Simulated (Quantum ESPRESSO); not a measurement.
Field gradients of Cs₂KScF₆ from a PBE PAW density (pw.x of a modified build of Quantum ESPRESSO, JTH datasets) with the all-electron reconstruction of Petrilli and co-workers. The input of pw.x:

```
&CONTROL
  calculation = 'scf'
  prefix = 'x'
  pseudo_dir = './pseudo'
  outdir = './out'
  tprnfor = .true.
/
&SYSTEM
  ibrav = 0
  nat = 10
  ntyp = 4
  ecutwfc = 45
  ecutrho = 180
  occupations = 'fixed'
  nbnd = 44
/
&ELECTRONS
  conv_thr = 1e-11
/
ATOMIC_SPECIES
K 39.098 K.GGA_PBE-JTH.UPF
Cs 132.905 Cs.GGA_PBE-JTH.UPF
Sc 44.956 Sc.GGA_PBE-JTH.UPF
F 18.998 F.GGA_PBE-JTH.UPF
CELL_PARAMETERS angstrom
    0.000000000000     4.665085000000     4.665085000000
    4.665085000000     0.000000000000     4.665085000000
    4.665085000000     4.665085000000     0.000000000000
ATOMIC_POSITIONS crystal
K      0.500000000000     0.500000000000     0.500000000000
Cs     0.250000000000     0.250000000000     0.250000000000
Cs     0.750000000000     0.750000000000     0.750000000000
Sc     0.000000000000     0.000000000000     0.000000000000
F      0.780770000000     0.219230000000     0.219230000000
F      0.219230000000     0.780770000000     0.780770000000
F      0.219230000000     0.780770000000     0.219230000000
F      0.780770000000     0.219230000000     0.780770000000
F      0.219230000000     0.219230000000     0.780770000000
F      0.780770000000     0.780770000000     0.219230000000
K_POINTS automatic
4 4 4 0 0 0
```
The cell comes from the Materials Project (a computed structure). It is Cs2KScF6 in Fm-3m; whether this form has been observed was not checked. Stability against distortions was not tested. The run has no spin polarisation.

Vzz is the sum of three terms, each taken along its main axis: the smooth valence density, the ions (nucleus and frozen core) with the augmentation charges of all other spheres, and the all-electron minus smooth density in the atom's own sphere. The split hangs on the datasets.  Cores are frozen. Against all-electron runs on small test molecules, this scheme's |Vzz| missed by −6 to +4 % (−29 % in KF) on F.

```csv
site,smooth valence density,ions and other spheres,own sphere,Vzz (a.u.)
"F (atoms 5, 6, 7, 8, 9, 10)",-0.299,0.348,(withheld),(withheld)
```

Problem. Some entries are withheld; supply them.

Solution. 
- F (atoms 5, 6, 7, 8, 9, 10), own sphere: 0.179
- F (atoms 5, 6, 7, 8, 9, 10), Vzz (a.u.): 0.228
